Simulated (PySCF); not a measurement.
BHN, SMILES [B]=N (connectivity only; charge and spin as stated), charge +1, multiplicity 1. Coordinates come from a r2SCAN-D4/def2-TZVPD optimisation. The multiplicity is an assumed one; other spin states were not compared. The isomer is the one that the SMILES or the coordinates give; other isomers of the formula were not compared.

All values below come from r2SCAN-D4/def2-TZVPD (PySCF).

Harmonic wavenumbers (cm⁻¹): 357, 357, 2076, 3660. Rotational constants (GHz): 45.56 (linear); symmetry number 1.

Question: Work out the zero-point energy and the ideal-gas rigid-rotor harmonic-oscillator thermochemistry at 298.15 K and 1 atm.

Answer: ZPE = ½ Σ hcν = ½ × 6451 cm⁻¹ = 9.22 kcal/mol. H − E(el) = 11.74 kcal/mol. Entropy in cal/(mol K): translation 35.68, rotation 11.75, vibration 2.27, total 49.70. G − E(el) = -3.08 kcal/mol. Cp = 10.08 cal/(mol K).
